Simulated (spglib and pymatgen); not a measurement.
## K(NiS)2 structure problem

```
K(NiS)2
1.0
   -1.90789     1.90789     6.26050
    1.90789    -1.90789     6.26050
    1.90789     1.90789    -6.26050
K Ni S
1 2 2
Direct
  0.00000   0.00000   0.00000
  0.75000   0.25000   0.50000
  0.25000   0.75000   0.50000
  0.34648   0.34648   0.00000
  0.65352   0.65352   0.00000
```

Problem. Give the reciprocal lattice vectors (with 2π) and the volume of the Brillouin zone.

Solution. rows in 1/Å:
```
0.0000  1.6466  0.5018
1.6466  0.0000  0.5018
1.6466  1.6466  0.0000
```

Zone volume 2.721 Å⁻³.

Problem. Reduce the Γ-centred 16×16×16 Monkhorst–Pack mesh by symmetry and time reversal: how many points are left?

Solution. 349 of 4096.

The structure is the DFT-relaxed one (GGA, GGA+U or r2SCAN) of Materials Project entry mp-558518. Worked out with spglib and pymatgen to 0.01 Å.
